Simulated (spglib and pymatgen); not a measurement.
**SnP structure problem**

The cell below is in an arbitrary setting: basis, origin, orientation and order of atoms are not standard.

```xyz
2
Lattice="-3.5570 -4.9170 -0.1288 -3.0190 -1.6204 2.2015 -0.5772 0.5160 -3.7618" Properties=species:S:1:pos:R:3 pbc="T T T"
P     -3.5200    -2.4799    -1.7988
Sn    -5.0467    -4.5904    -1.8541
```

Determine the space group and list the independent atoms.

Tetragonal, point group 4mm, Pearson symbol tI4; the primitive cell holds 2 atoms. Sites, in one of the equivalent choices of origin:

Space group I4mm (No. 107); a = 3.8407 Å, b = 3.8407 Å, c = 6.0701 Å, α = 90.00°, β = 90.00°, γ = 90.00°

```
atom  site  symmetry       x       y       z
----  ----  --------  ------  ------  ------
Sn      2a       4mm  0.0000  0.0000  0.0006
P       2a       4mm  0.0000  0.0000  0.5714
```

Coordinates from mp-7526 of the Materials Project (computed, not measured). Analysis: spglib and pymatgen, 0.01 Å.
